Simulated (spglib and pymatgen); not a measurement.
Space group Pm-3m (No. 221); a = b = c = 4.626 Å, α = β = γ = 90.00°

```tsv
atom	site	symmetry	x	y	z
Y	1a	m-3m	0.0000	0.0000	0.0000
In	3c	4/mm.m	0.0000	0.5000	0.5000
```

The cell is strained by -2 % along [001]; perpendicular directions and fractional coordinates are kept.

### Question
Give the symmetry of the changed crystal and its independent sites.

### Answer
Tetragonal, point group 4/mmm (order 16, from 48), Pearson symbol tP4. Sites in one of the equivalent settings:

Space group P4/mmm (No. 123); a = b = 4.6256 Å, c = 4.5331 Å, α = β = γ = 90.00°

| atom | site | symmetry | x | y | z |
|---|---|---|---|---|---|
| Y | 1a | 4/mmm | 0.0000 | 0.0000 | 0.0000 |
| In | 2e | mmm. | 0.0000 | 0.5000 | 0.5000 |
| In | 1c | 4/mmm | 0.5000 | 0.5000 | 0.0000 |

Structure: Materials Project mp-20131, relaxed with DFT. Worked out with spglib and pymatgen to 0.01 Å.
